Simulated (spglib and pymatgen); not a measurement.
Consider the following.

```
DyMoClO4
1.0
    5.15566    -3.66487     0.00000
    5.15566     3.66487     0.00000
   -2.05552     0.00000     6.61507
Dy Mo Cl O
2 2 2 8
Cartesian
  6.20049   0.00000   5.86962
  2.05531   0.00000   0.74545
  2.23179   0.00000   4.83555
  6.02402   0.00000   1.77952
 -1.46940   0.00000   5.07693
  9.72521   0.00000   1.53814
  1.35759  -1.39742   5.60376
  6.89821   1.39742   1.01131
  6.89821  -1.39742   1.01131
  1.35759   1.39742   5.60376
  2.06938   0.00000   3.07316
  6.18643   0.00000   3.54191
  3.95788   0.00000   5.27598
  4.29793   0.00000   1.33909
```

Task: Find the space group, the conventional cell and the occupied Wyckoff positions.

Result: Monoclinic, point group 2/m, Pearson symbol mS28; the primitive cell holds 14 atoms. Sites, in one of the equivalent choices of origin:

Space group C2/m (No. 12); a = 10.3113 Å, b = 7.3297 Å, c = 6.9271 Å, α = 90.00°, β = 107.26°, γ = 90.00°

```csv
atom,site,symmetry,x,y,z
Dy,4i,m,0.2218,0.0000,0.1127
Mo,4i,m,0.1378,0.5000,0.2690
Cl,4i,m,0.0105,0.0000,0.7675
O,8j,1,0.1995,0.3094,0.1529
O,4i,m,0.2933,0.0000,0.4646
O,4i,m,0.4572,0.0000,0.2024
```

Coordinates from mp-555683 of the Materials Project (computed, not measured). By spglib and pymatgen, symprec 0.01 Å.
